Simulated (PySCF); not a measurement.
Gas-phase reaction: Ge3H8 + 3 H2 + C3H4 (propyne) → 3 CH3GeH3

Computed with PySCF and rigid-rotor harmonic-oscillator thermochemistry at 1 bar. † marks an energy on the PBE0/def2-TZVP geometry and frequencies. All species are closed-shell singlets. B3LYP is the form with VWN-RPA correlation. Ge: all electrons, no relativistic terms.

PBE/def2-TZVP† gives ΔH°(298 K) = -284 kJ.

Problem. What do B3LYP/def2-TZVP†, M06-2X/def2-TZVP†, PBE0/def2-QZVP† give?

Solution. B3LYP/def2-TZVP†: -279 kJ; M06-2X/def2-TZVP†: -295 kJ; PBE0/def2-QZVP†: -318 kJ. For scale, ΔH°(298 K) is -284 kJ at this level, -300 kJ at ωB97M-V/def2-TZVP†, and runs from -341 to -244 kJ over the 18 levels computed.
